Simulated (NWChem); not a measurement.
System: C4H5NO; SMILES Nc1ccoc1

```xyz
11

N     -0.0197     2.0960     0.0751
C     -0.0178     0.7090     0.0045
C      1.1482    -0.1289     0.0135
C      0.6883    -1.4120     0.0072
O     -0.6499    -1.4396    -0.0016
C     -1.0843    -0.1517    -0.0089
H      0.7566     2.5287    -0.4116
H     -0.8937     2.5241    -0.2067
H      2.1877     0.1923     0.0362
H      1.1934    -2.3751     0.0090
H     -2.1601    -0.0014    -0.0062
```
Atoms are numbered in this order, from 1.

All runs: NWChem. Pople sets run with spherical d functions. The geometry was optimised at PBE0/def2-SVP. B3LYP is NWChem's, with the RPA form of VWN correlation. Static field.

### Question
Taking B3LYP/aug-cc-pVDZ as the yardstick, which of these has the fewest basis functions while keeping “isotropic polarisability (bohr³)” within 10 % of it: B3LYP/6-31+G*; B3LYP/def2-SVP; B3LYP/6-31G*; B3LYP/def2-SVPD?

### Answer
B3LYP/6-31+G*.
| level | basis functions | isotropic polarisability (bohr³) | relative time (rough) |
|---|---|---|---|
| B3LYP/6-31G* | 94 | 44.8 | 1 |
| B3LYP/def2-SVP | 109 | 47.2 | 1 |
| B3LYP/6-31+G* | 118 | 55.4 | 2 |
| B3LYP/def2-SVPD | 163 | 57.4 | 4 |
| B3LYP/aug-cc-pVDZ | 183 | 59.5 | 9 |

The yardstick is one finite set, not the basis-set limit.
